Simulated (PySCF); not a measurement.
Gas-phase reaction: 3 Al₂H₆ + 4 C₃H₆ (cyclic) = 6 AlH(CH₃)₂

Energies from PySCF, thermal terms from the rigid-rotor harmonic-oscillator model, ideal gas at 1 bar. † marks an energy on the PBE0/def2-TZVP geometry and frequencies; other levels use their own. All species are closed-shell singlets. Al₂H₆, AlH(CH₃)₂: computed as isolated molecules; such fragments, hydroxides, amides, oligomers or adducts are transient or little studied in the gas.

LDA/def2-TZVP† gives ΔH°(298 K) = -468 kJ.

Q: What do PBE/def2-SVP, PBE0/def2-SVP†, HF/def2-TZVP† give?

A: PBE/def2-SVP: -450 kJ; PBE0/def2-SVP†: -460 kJ; HF/def2-TZVP†: -498 kJ. For scale, ΔH°(298 K) is -468 kJ at this level, -541 kJ at ωB97M-V/def2-TZVP†, and runs from -560 to -413 kJ over the 19 levels computed.
